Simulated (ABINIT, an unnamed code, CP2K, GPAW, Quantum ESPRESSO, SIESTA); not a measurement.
**MgH2 (P1, 3 atoms in the cell) computed with different codes at matched settings**

Self-consistent single point.

```yaml
crystal:
  lattice:
    - [0.00000, 2.38106, 2.38106]
    - [2.38106, 0.00000, 2.38106]
    - [2.38106, 2.38106, 0.00000]
  atoms:
    - { symbol: Mg, position: [0.99713, 0.01380, 0.96316] }
    - { symbol: H, position: [0.76024, 0.76122, 0.73891] }
    - { symbol: H, position: [0.24263, 0.22497, 0.29792] }
```

Shared settings, as the unnamed code writes them: kpoints.mp_grid.grid = 11 11 11; scf.occupations.method = fermi_dirac; scf.occupations.width = 0.05 eV. Potentials and cutoffs stand in the table.

```tsv
code	model	pressure (GPa)	largest force (eV/Å)	cutoff
Quantum ESPRESSO	LDA (PZ), GBRV 1.5 ultrasoft (LDA) pseudopotentials	-1.99	0.857	40 Ry
unnamed code	LDA (PW92), PAW files made with PBE	-2.09	0.854	default
SIESTA	LDA PW92, numerical atomic orbitals DZP, PseudoDojo LDA standard norm-conserving potentials (rewritten from UPF to PSML)	1.17	0.912	grid 400 Ry
CP2K	LDA (Pade form), GPW, DZVP-MOLOPT-SR-GTH basis, GTH-PADE potentials (GTH_POTENTIALS)	-3.08	–	grid 1000 Ry
GPAW	LDA (Perdew-Wang 92), GPAW PAW datasets LDA (gpaw-data 1.0.1)	-1.98	0.854	800 eV
ABINIT	LDA (PW92), PAW (JTH v2.0 LDA PAW)	-1.90	0.859	30 Ha
```

Size of the force on each atom (eV/Å): Sizes of forces hide their directions.

```
code                Mg1     H2     H3
----------------  -----  -----  -----
Quantum ESPRESSO  0.751  0.257  0.857
unnamed           0.747  0.257  0.854
SIESTA            0.798  0.281  0.912
GPAW              0.747  0.256  0.854
ABINIT            0.754  0.257  0.859
```

A dash marks a value that a program does not give, or that is left out as unsure.

The spread over the programs that give each value: pressure within 4.25 GPa; largest force within 0.058 eV/Å.

SIESTA and CP2K use small atom-centred bases, whose incompleteness enters pressures, forces and empty levels differently from a plane-wave cutoff. The unnamed code's pressure is given at a fixed set of plane waves, as the other plane-wave codes print theirs; with its correction for the finite basis it is -1.98 GPa. The same LDA comes in different parametrisations, which differ slightly. In the pressure, SIESTA (by 3.15) and CP2K (by 1.10) lie more than 1 GPa from the median of the plane-wave programs.

The starting cell comes from a database of computed structures (which also holds hypothetical and non-ambient phases and stackings), without a prior relaxation at this level. Its atoms were displaced at random from the sites of space group no. 225.

Keys are those of the unnamed code.
